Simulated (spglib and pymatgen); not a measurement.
# CeSi$_{2}$Ir: one structure

```
CELL_PARAMETERS angstrom
      2.10713    -8.38935     0.00000
      2.10713     8.38935     0.00000
      0.00000     0.00000     4.19958
ATOMIC_POSITIONS crystal
  Ce 0.89374 0.10626 0.75000
  Ce 0.10626 0.89374 0.25000
  Si 0.53685 0.46315 0.75000
  Si 0.46315 0.53685 0.25000
  Si 0.25006 0.74994 0.75000
  Si 0.74994 0.25006 0.25000
  Ir 0.67762 0.32238 0.75000
  Ir 0.32238 0.67762 0.25000
```

Q: What is the symmetry of this crystal? Give space group, standard cell and sites.

A: Orthorhombic, point group mmm, Pearson symbol oS16; the primitive cell holds 8 atoms. Sites, in one of the equivalent choices of origin:

Space group Cmcm (No. 63); a = 4.2143 Å, b = 16.7787 Å, c = 4.1996 Å, α = 90.00°, β = 90.00°, γ = 90.00°

| atom | site | symmetry | x | y | z |
|---|---|---|---|---|---|
| Ce | 4c | m2m | 0.0000 | 0.1063 | 0.2500 |
| Si | 4c | m2m | 0.0000 | 0.4631 | 0.2500 |
| Si | 4c | m2m | 0.0000 | 0.2501 | 0.7500 |
| Ir | 4c | m2m | 0.0000 | 0.3224 | 0.2500 |

Coordinates from mp-1079402 of the Materials Project (computed, not measured). (spglib and pymatgen; tolerance 0.01 Å.)
